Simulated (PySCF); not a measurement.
Gas-phase reaction: 3 Se(CH3)2 → 3 H2Se + 2 C3H6 (propylene)

Energies from PySCF, thermal terms from the rigid-rotor harmonic-oscillator model, ideal gas at 1 bar. † marks an energy on the PBE0/def2-TZVP geometry and frequencies. MP2 and CCSD(T) freeze the core. All species are closed-shell singlets. Se: all electrons, no relativistic terms. MP2 isn't extrapolated to the basis-set limit. CCSD(T) isn't extrapolated to the basis-set limit.

ωB97M-V/def2-TZVP† gives ΔH°(298 K) = 124 kJ.

What do MP2/def2-TZVPP†, HF/def2-TZVP†, CCSD(T)/def2-TZVPP† give?

MP2/def2-TZVPP†: 157 kJ; HF/def2-TZVP†: 62 kJ; CCSD(T)/def2-TZVPP†: 122 kJ. For scale, ΔH°(298 K) is 124 kJ at this level, 141 kJ at ωB97X-V/def2-TZVP†, and runs from 43 to 159 kJ over the 20 levels computed.
